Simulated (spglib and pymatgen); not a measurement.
Mg6Ni16As7: a form to analyse

This cell was written in a non-standard basis with a shifted origin.

```
Mg6Ni16As7
1.0
   11.42960    11.42960    11.42960
    5.71480    -5.71480     0.00000
   -5.71480     0.00000    -5.71480
As Mg Ni
7 6 16
Direct
  0.39583   0.19135   0.25412
  0.89583   0.19135   0.25412
  0.39583   0.19135   0.75412
  0.39583   0.69135   0.25412
  0.89583   0.69135   0.25412
  0.89583   0.69135   0.75412
  0.39583   0.69135   0.75412
  0.09585   0.59139   0.15416
  0.69581   0.79131   0.95404
  0.69581   0.19135   0.35408
  0.69581   0.79131   0.35408
  0.09585   0.59139   0.55420
  0.09585   0.19135   0.15416
  0.51425   0.19135   0.75412
  0.51425   0.66503   0.22780
  0.72797   0.19135   0.08268
  0.06369   0.86279   0.42556
  0.27741   0.19135   0.28044
  0.51425   0.19135   0.22780
  0.06369   0.19135   0.75412
  0.72797   0.51991   0.08268
  0.72797   0.19135   0.75412
  0.27741   0.71767   0.28044
  0.75109   0.66503   0.70148
  0.06369   0.19135   0.42556
  0.04057   0.71767   0.80676
  0.39225   0.51991   0.41124
  0.27741   0.19135   0.75412
  0.39941   0.86279   0.09700
```

Reduce this cell to its standard setting and name the space group.

Cubic, point group m-3m, Pearson symbol cF116; the primitive cell holds 29 atoms. Sites, in one of the equivalent choices of origin:

Space group Fm-3m (No. 225); a = 11.4296 Å, b = 11.4296 Å, c = 11.4296 Å, α = 90.00°, β = 90.00°, γ = 90.00°

| atom | site | symmetry | x | y | z |
|---|---|---|---|---|---|
| Mg | 24e | 4m.m | 0.0000 | 0.0000 | 0.3000 |
| Ni | 32f | .3m | 0.3321 | 0.3321 | 0.3321 |
| Ni | 32f | .3m | 0.1184 | 0.1184 | 0.1184 |
| As | 4a | m-3m | 0.0000 | 0.0000 | 0.0000 |
| As | 24d | m.mm | 0.0000 | 0.2500 | 0.2500 |

The structure is the DFT-relaxed one (GGA, GGA+U or r2SCAN) of Materials Project entry mp-21587. Analysis: spglib and pymatgen, 0.01 Å.
